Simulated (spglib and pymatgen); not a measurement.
# Tb5Tl3: one structure

A powder of Tb5Tl3 is tetragonal.

Simulated powder pattern, Cu Kα, λ = 1.54184 Å (kinematic, ideal powder, no thermal factors, no anomalous dispersion; the 18 strongest lines at most, above 1 %, up to 2θ = 90°):

| 2θ (°) | I/Imax (%) |
|---|---|
| 19.73 | 7.0 |
| 29.06 | 10 |
| 30.81 | 100 |
| 31.25 | 10 |
| 33.09 | 21 |
| 35.05 | 51 |
| 37.03 | 11 |
| 39.71 | 7.1 |
| 43.20 | 7.1 |
| 50.11 | 10 |
| 50.41 | 7.3 |
| 51.91 | 8.3 |
| 59.46 | 7.8 |
| 61.85 | 8.5 |
| 62.61 | 10 |
| 62.90 | 8.5 |
| 63.97 | 7.7 |
| 64.94 | 15 |

Q: Assign Miller indices and find the cell.

A: Centring I, a = 8.096 Å, b = 8.096 Å, c = 14.565 Å, α = 90.00°, β = 90.00°, γ = 90.00°. Lines: 19.73° (112), 29.06° (114), 30.81° (213), 31.25° (220), 33.09° (204), 35.05° (310), 37.03° (006), 39.71° (215), 43.20° (314), 50.11° (413), 50.41° (420), 51.91° (316), 59.46° (406), 61.85° (336), 62.61° (318), 62.90° (219), 63.97° (514), 64.94° (523). The structure behind the pattern has space group I4/mcm (No. 140); the lines alone need not fix it.

The structure is the DFT-relaxed one (GGA, GGA+U or r2SCAN) of Materials Project entry mp-1105771. Analysis: spglib and pymatgen, 0.01 Å.
